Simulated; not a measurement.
CH3FGe, SMILES `[CH3][Ge][F]` (lower singlet) (charge 0, multiplicity 1). This singlet lies 2.02 eV below the relaxed triplet at the level frozen-core CCSD(T)/cc-pVTZ // B3LYP-D3(BJ)/def2-TZVP.

Level of theory: PBE/cc-pVTZ // B3LYP-D3(BJ)/def2-TZVP run with an electronic-structure code.

Input for the program:
```yaml
crystal:
  periodic: [false, false, false]
  atoms:
    - { symbol: C, position_ang: [-0.587993, 0.003211, 0.05504] }
    - { symbol: Ge, position_ang: [1.19469, -0.445621, 0.839075] }
    - { symbol: F, position_ang: [2.131742, 0.153377, -0.550809] }
    - { symbol: H, position_ang: [-0.70327, -0.530189, -0.893328] }
    - { symbol: H, position_ang: [-1.414904, -0.254496, 0.718287] }
    - { symbol: H, position_ang: [-0.620263, 1.073718, -0.168265] }
basis:
  gaussian: { orbitals: cc-pVTZ }
hamiltonian:
  xc: pbe
```

Output:

```
Functional definition: PBE
847 factors; their error is unknown
mean field evaluation 1: about -60300.0123 eV, gradient 7.6e1 eV
mean field evaluation 2: about -60241.3403 eV, gradient 1.7e2 eV
mean field evaluation 4: about -60310.6300 eV, gradient 2.1e1 eV
mean field evaluation 8: about -60311.4997 eV, gradient 4.2e-2 eV
mean field evaluation 16: about -60311.4805 eV, gradient 3.0e-5 eV
mean field -60311.48048901 eV, -2216.4060273813 hartree, gradient 3.0e-5 eV, S^2 0.000000; 0 other end points of the search recorded, 0 dependent functions left out
reference -60311.48052120 eV, -2216.4060285642 hartree; 25, 25 occupied and 120, 120 virtual orbitals, 847 factors
Total energy: -60311.48052120 eV, -2216.4060285642 hartree
```
